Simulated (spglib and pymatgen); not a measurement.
Space group Cmcm (No. 63); a = 8.3002 Å, b = 12.7605 Å, c = 5.5928 Å, α = β = γ = 90.00°

```
atom  site  symmetry       x       y       z
----  ----  --------  ------  ------  ------
Ba      4c       m2m  0.0000  0.6774  0.2500
Ba      4c       m2m  0.0000  0.1249  0.2500
In      8g       ..m  0.1981  0.4234  0.2500
```

Q: Compute the powder pattern for Cu Kα radiation (λ = 1.54184 Å).

A: Simulated powder pattern, Cu Kα, λ = 1.54184 Å (kinematic, ideal powder, no thermal factors, no anomalous dispersion; the 30 strongest lines at most, above 1 %, up to 2θ = 90°):

```json
[
 {"2θ (°)": "25.61", "d (Å)": "3.479", "I/Imax (%)": "18", "hkl": "(220)"},
 {"2θ (°)": "27.97", "d (Å)": "3.190", "I/Imax (%)": "12", "hkl": "(040)"},
 {"2θ (°)": "28.47", "d (Å)": "3.135", "I/Imax (%)": "29", "hkl": "(131)"},
 {"2θ (°)": "30.26", "d (Å)": "2.954", "I/Imax (%)": "100", "hkl": "(221)"},
 {"2θ (°)": "32.01", "d (Å)": "2.796", "I/Imax (%)": "35", "hkl": "(002)"},
 {"2θ (°)": "32.31", "d (Å)": "2.771", "I/Imax (%)": "34", "hkl": "(041)"},
 {"2θ (°)": "33.13", "d (Å)": "2.704", "I/Imax (%)": "11", "hkl": "(310)"},
 {"2θ (°)": "36.85", "d (Å)": "2.439", "I/Imax (%)": "3.7", "hkl": "(150)"},
 {"2θ (°)": "36.93", "d (Å)": "2.434", "I/Imax (%)": "5.1", "hkl": "(311)"},
 {"2θ (°)": "41.43", "d (Å)": "2.180", "I/Imax (%)": "9.8", "hkl": "(222)"},
 {"2θ (°)": "43.01", "d (Å)": "2.103", "I/Imax (%)": "7.6", "hkl": "(042)"},
 {"2θ (°)": "43.62", "d (Å)": "2.075", "I/Imax (%)": "6.4", "hkl": "(400)"},
 {"2θ (°)": "46.73", "d (Å)": "1.944", "I/Imax (%)": "8.4", "hkl": "(312)"},
 {"2θ (°)": "48.07", "d (Å)": "1.893", "I/Imax (%)": "8.1", "hkl": "(260)"},
 {"2θ (°)": "48.53", "d (Å)": "1.876", "I/Imax (%)": "12", "hkl": "(350)+(242)"},
 {"2θ (°)": "48.95", "d (Å)": "1.861", "I/Imax (%)": "5.9", "hkl": "(421)"},
 {"2θ (°)": "54.05", "d (Å)": "1.697", "I/Imax (%)": "7.4", "hkl": "(171)"},
 {"2θ (°)": "54.90", "d (Å)": "1.672", "I/Imax (%)": "4.5", "hkl": "(133)"},
 {"2θ (°)": "55.11", "d (Å)": "1.666", "I/Imax (%)": "6.3", "hkl": "(402)"},
 {"2θ (°)": "55.31", "d (Å)": "1.661", "I/Imax (%)": "4.0", "hkl": "(441)"},
 {"2θ (°)": "55.96", "d (Å)": "1.643", "I/Imax (%)": "17", "hkl": "(223)"},
 {"2θ (°)": "57.23", "d (Å)": "1.610", "I/Imax (%)": "6.3", "hkl": "(043)"},
 {"2θ (°)": "58.92", "d (Å)": "1.567", "I/Imax (%)": "8.7", "hkl": "(262)"},
 {"2θ (°)": "59.32", "d (Å)": "1.558", "I/Imax (%)": "11", "hkl": "(352)"},
 {"2θ (°)": "62.29", "d (Å)": "1.491", "I/Imax (%)": "10", "hkl": "(531)"},
 {"2θ (°)": "66.92", "d (Å)": "1.398", "I/Imax (%)": "4.1", "hkl": "(004)"},
 {"2θ (°)": "77.56", "d (Å)": "1.231", "I/Imax (%)": "5.2", "hkl": "(391)"},
 {"2θ (°)": "80.74", "d (Å)": "1.190", "I/Imax (%)": "4.8", "hkl": "(533)"},
 {"2θ (°)": "86.62", "d (Å)": "1.124", "I/Imax (%)": "3.2", "hkl": "(572)"},
 {"2θ (°)": "86.89", "d (Å)": "1.121", "I/Imax (%)": "3.8", "hkl": "(354)"}
]
```

Coordinates from mp-31509 of the Materials Project (computed, not measured). (spglib and pymatgen; tolerance 0.01 Å.)
